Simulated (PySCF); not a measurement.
Gas-phase reaction: 3 GeH3F + 4 GeH2 ⇌ GeHF3 + 2 Ge3H8

Computed with PySCF and rigid-rotor harmonic-oscillator thermochemistry at 1 bar. † marks an energy on the PBE0/def2-TZVP geometry and frequencies; other levels use their own. MP2 freezes the core. 6-31G* has spherical d functions here. All species are closed-shell singlets. B3LYP is the form with VWN-RPA correlation. Ge: all electrons, no relativistic terms. GeH2, GeHF3: computed as isolated molecules; such fragments, hydroxides, amides, oligomers or adducts are transient or little studied in the gas. MP2 isn't extrapolated to the basis-set limit; its ΔH°(298 K) is -846.1 kJ in def2-SVP and -892.0 kJ in def2-TZVPP. The harmonic model lacks anharmonicity and excited electronic states, which grow with temperature; levels with a mode under 35 cm⁻¹ are left out. Internal rotation in Ge3H8 is treated as a harmonic vibration of one conformer, which makes the entropy rough.

ΔH° and ΔS° at 298 K: B3LYP/6-31G* -707 kJ, -564 J/K; M06-2X/def2-TZVP† -760 kJ, -570 J/K; MP2/def2-SVP† -846 kJ, -570 J/K; MP2/def2-TZVPP† -892 kJ, -570 J/K; PBE0/def2-QZVP† -819 kJ, -570 J/K; PBE0/def2-SVP† -834 kJ, -570 J/K.

Task: With the heat capacities included, give log10 K (1 bar) at 600, 1000, 1200, 1600, 2000 K from B3LYP/6-31G*, M06-2X/def2-TZVP†, MP2/def2-SVP†, MP2/def2-TZVPP†, PBE0/def2-QZVP†, PBE0/def2-SVP†.

Result: 
```csv
T (K),B3LYP/6-31G*,M06-2X/def2-TZVP†,MP2/def2-SVP†,MP2/def2-TZVPP†,PBE0/def2-QZVP†,PBE0/def2-SVP†
600,32.5,36.8,44.3,48.3,42.0,43.2
1000,8.7,11.1,15.6,18.0,14.2,15.0
1200,2.9,4.9,8.6,10.6,7.5,8.1
1600,-4.2,-2.8,0.1,1.6,-0.8,-0.3
2000,-8.2,-7.2,-4.9,-3.7,-5.6,-5.2
```
